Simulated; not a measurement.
Defect: interstitial H in Cs2ZrF6 (P-3m1), charge state +1. All values below come from PBE, PAW (plane waves to 420 eV).

Cell of 72 host sites held at the relaxed PBE lattice; the Γ point alone; Fermi-Dirac width 0.01 eV, spin-restricted; finite-size errors left in. Energies are static. Spin-orbit coupling is left out. The charge state is imposed; whether it is stable for some Fermi level was not computed. Sites that were not tried may lie lower.

One image of a converged migration path:

```yaml
crystal:
  lattice:
    - [13.03167, 0.00000, 0.00000]
    - [-6.51583, 11.28575, 0.00000]
    - [0.00000, 0.00000, 10.33308]
  atoms:
    - { symbol: Cs, position: [0.34663, 0.17241, 0.16088] }
    - { symbol: Cs, position: [0.33803, 0.16811, 0.65808] }
    - { symbol: Cs, position: [0.33247, 0.66736, 0.14901] }
    - { symbol: Cs, position: [0.33467, 0.66518, 0.64813] }
    - { symbol: Cs, position: [0.82839, 0.17101, 0.16081] }
    - { symbol: Cs, position: [0.82271, 0.17535, 0.64361] }
    - { symbol: Cs, position: [0.82697, 0.65235, 0.16069] }
    - { symbol: Cs, position: [0.83060, 0.66140, 0.65913] }
    - { symbol: Cs, position: [0.17074, 0.34179, 0.34045] }
    - { symbol: Cs, position: [0.17509, 0.34699, 0.84907] }
    - { symbol: Cs, position: [0.17242, 0.82703, 0.35076] }
    - { symbol: Cs, position: [0.17278, 0.82683, 0.83782] }
    - { symbol: Cs, position: [0.66603, 0.33340, 0.35307] }
    - { symbol: Cs, position: [0.66592, 0.33349, 0.85081] }
    - { symbol: Cs, position: [0.65725, 0.82840, 0.34165] }
    - { symbol: Cs, position: [0.65567, 0.82623, 0.84683] }
    - { symbol: Zr, position: [0.00723, 0.99161, 0.01641] }
    - { symbol: Zr, position: [0.99577, 0.99426, 0.50027] }
    - { symbol: Zr, position: [0.99953, 0.49892, 0.99934] }
    - { symbol: Zr, position: [0.00059, 0.50036, 0.50003] }
    - { symbol: Zr, position: [0.50061, 0.99997, 0.99933] }
    - { symbol: Zr, position: [0.49903, 0.99887, 0.49976] }
    - { symbol: Zr, position: [0.50036, 0.49933, 0.00227] }
    - { symbol: Zr, position: [0.50000, 0.49905, 0.50193] }
    - { symbol: F, position: [0.42196, 0.07296, 0.39295] }
    - { symbol: F, position: [0.42859, 0.07639, 0.88863] }
    - { symbol: F, position: [0.42531, 0.57441, 0.39282] }
    - { symbol: F, position: [0.42529, 0.57436, 0.89322] }
    - { symbol: F, position: [0.92219, 0.07853, 0.40849] }
    - { symbol: F, position: [0.93956, 0.05851, 0.84522] }
    - { symbol: F, position: [0.92679, 0.57728, 0.39257] }
    - { symbol: F, position: [0.92264, 0.57024, 0.88861] }
    - { symbol: F, position: [0.07724, 0.42779, 0.10996] }
    - { symbol: F, position: [0.07386, 0.42247, 0.60688] }
    - { symbol: F, position: [0.06951, 0.93017, 0.14900] }
    - { symbol: F, position: [0.08001, 0.92016, 0.59155] }
    - { symbol: F, position: [0.57507, 0.42401, 0.11132] }
    - { symbol: F, position: [0.57427, 0.42395, 0.61159] }
    - { symbol: F, position: [0.57240, 0.92310, 0.11006] }
    - { symbol: F, position: [0.57679, 0.92553, 0.60629] }
    - { symbol: F, position: [0.42567, 0.34909, 0.39319] }
    - { symbol: F, position: [0.42480, 0.34910, 0.89411] }
    - { symbol: F, position: [0.42527, 0.84954, 0.39009] }
    - { symbol: F, position: [0.42572, 0.84971, 0.89049] }
    - { symbol: F, position: [0.92295, 0.35013, 0.39152] }
    - { symbol: F, position: [0.92628, 0.34657, 0.89407] }
    - { symbol: F, position: [0.90914, 0.84981, 0.39195] }
    - { symbol: F, position: [0.93704, 0.84393, 0.90934] }
    - { symbol: F, position: [0.06119, 0.15414, 0.08678] }
    - { symbol: F, position: [0.05573, 0.12395, 0.65013] }
    - { symbol: F, position: [0.07350, 0.65078, 0.10509] }
    - { symbol: F, position: [0.07756, 0.64978, 0.60905] }
    - { symbol: F, position: [0.57495, 0.14973, 0.10891] }
    - { symbol: F, position: [0.57305, 0.14901, 0.60880] }
    - { symbol: F, position: [0.57564, 0.64967, 0.11031] }
    - { symbol: F, position: [0.57521, 0.64963, 0.60964] }
    - { symbol: F, position: [0.14660, 0.09291, 0.40028] }
    - { symbol: F, position: [0.15439, 0.06232, 0.90809] }
    - { symbol: F, position: [0.15031, 0.57450, 0.39087] }
    - { symbol: F, position: [0.14960, 0.57350, 0.88999] }
    - { symbol: F, position: [0.64946, 0.07718, 0.39156] }
    - { symbol: F, position: [0.65259, 0.07353, 0.89353] }
    - { symbol: F, position: [0.65003, 0.57282, 0.39338] }
    - { symbol: F, position: [0.65038, 0.57409, 0.89403] }
    - { symbol: F, position: [0.34969, 0.42412, 0.11007] }
    - { symbol: F, position: [0.34887, 0.42359, 0.60945] }
    - { symbol: F, position: [0.34901, 0.92630, 0.10568] }
    - { symbol: F, position: [0.34967, 0.92149, 0.60882] }
    - { symbol: F, position: [0.85010, 0.42456, 0.10929] }
    - { symbol: F, position: [0.85019, 0.42601, 0.60850] }
    - { symbol: F, position: [0.84510, 0.93881, 0.08659] }
    - { symbol: F, position: [0.85989, 0.92390, 0.62876] }
    - { symbol: H, position: [0.97788, 0.06771, 0.75677] }
```
Cell charge +1.

**Question.** Which atoms (counted from 1) feel the largest forces?

**Answer.** 
```csv
atom,element,Fx,Fy,Fz (eV/Å)
73,H,0.23,0.42,-0.01
50,F,-0.11,-0.14,0.19
72,F,-0.08,-0.17,-0.15
```
